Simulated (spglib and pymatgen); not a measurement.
Film: GdZrSb, I4/mmm (No. 139), a = b = 4.3146 Å, c = 16.8005 Å, α = β = γ = 90.00°.

Substrate: InP, F-43m (No. 216), a = b = c = 5.9039 Å, α = β = γ = 90.00°; face (110).

**Question.** Find a small coincidence cell for low-index faces of GdZrSb on InP (110), and its misfit.

**Answer.** Several could match; the one computed here: lattice matching after Zur and McGill, cells up to 250 Å², about 3 % in length and 1 % in angle, strain as put on the film; geometry alone, chemistry at the interface ignored.

| film face | film meshes | substrate meshes | area (Å²) | side 1 (Å) | side 2 (Å) | angle (°) | strain 1 (%) | strain 2 (%) |
|---|---|---|---|---|---|---|---|---|
| (001) | none | – | – | – | – | – | – | – |
| (100) | none | – | – | – | – | – | – | – |
| (110) | none | – | – | – | – | – | – | – |
| (101) | 6 | 9 | 221.8 | 13.85 | 17.21 | 68.6 | +0.0 | -1.2 |

InP: Structure: Materials Project mp-20351, relaxed with DFT.

The structure is the DFT-relaxed one (GGA, GGA+U or r2SCAN) of Materials Project entry mp-1071459. (spglib and pymatgen; tolerance 0.01 Å.)
